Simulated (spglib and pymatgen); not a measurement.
Total pair distribution g(r) of the ideal crystal, all pairs weighted alike, broadened by a Gaussian of σ = 0.08 Å:

(r (Å), g(r)): (2.3, 0.00); (2.4, 0.04); (2.5, 0.51); (2.6, 1.55); (2.7, 1.00); (2.8, 0.13); (2.9, 0.00); (3.0, 0.06); (3.1, 1.17); (3.2, 5.09); (3.3, 5.85); (3.4, 2.14); (3.5, 0.27); (3.6, 0.02); (3.7, 0.18); (3.8, 0.72); (3.9, 0.98); (4.0, 1.42); (4.1, 1.03); (4.2, 1.08); (4.3, 1.04); (4.4, 0.30); (4.5, 0.59); (4.6, 1.04); (4.7, 0.39); (4.8, 0.03); (4.9, 0.00); (5.0, 0.02); (5.1, 0.32); (5.2, 1.55); (5.3, 3.16); (5.4, 3.14); (5.5, 1.13); (5.6, 0.50); (5.7, 0.68); (5.8, 0.29); (5.9, 0.39); (6.0, 0.76)

Task: Which structure gives this pair distribution?
A. LaGa, Cmcm (No. 63), a = 4.5901 Å, b = 11.4436 Å, c = 4.2572 Å, α = β = γ = 90.00°
B. GaSb, F-43m (No. 216), a = b = c = 6.1372 Å, α = β = γ = 90.00°
C. LaBr3, P6₃/m (No. 176), a = b = 8.0540 Å, c = 4.5103 Å, α = β = 90.00°, γ = 120.00°
D. LaGa2, P6/mmm (No. 191), a = b = 4.2935 Å, c = 4.4906 Å, α = β = 90.00°, γ = 120.00°

Result: A, LaGa, Cmcm (No. 63), a = 4.5901 Å, b = 11.4436 Å, c = 4.2572 Å, α = β = γ = 90.00°

Other candidates: LaBr3, DFT-relaxed, Materials Project mp-23263; LaGa2, DFT-relaxed, Materials Project mp-19839; GaSb, DFT-relaxed, Materials Project mp-1156.

Structure: Materials Project mp-1002133, relaxed with DFT. Worked out with spglib and pymatgen to 0.01 Å.
